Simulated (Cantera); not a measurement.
Source: NASA polynomial tables (part measured, part estimated), evaluated in Cantera. Values are per mole of reaction as written; species without (g) are pure solids or liquids, kept so even where they would boil at 1 bar.

**Question.** Between 375 and 750 K, where is each reaction favourable under standard conditions?
- N(g) + 3 Li = Li3N
- Li3N + 6 F(g) = NF3(g) + 3 LiF
- N2(g) + 6 LiF(g) = 2 NF3(g) + 6 Li(g)

**Answer.** 
- N(g) + 3 Li = Li3N: ΔG° is -570 kJ at 375 K and -494 kJ at 750 K; it stays negative (K > 1). ΔH° is -650 kJ and ΔS° -207 J/K at 750 K.
- Li3N + 6 F(g) = NF3(g) + 3 LiF: ΔG° is -2051 kJ at 375 K and -1804 kJ at 750 K; it stays negative (K > 1). ΔH° is -2301 kJ and ΔS° -663 J/K at 750 K.
- N2(g) + 6 LiF(g) = 2 NF3(g) + 6 Li(g): ΔG° is 2752 kJ at 375 K and 2761 kJ at 750 K; it stays positive (K < 1). ΔH° is 2749 kJ and ΔS° -16 J/K at 750 K.
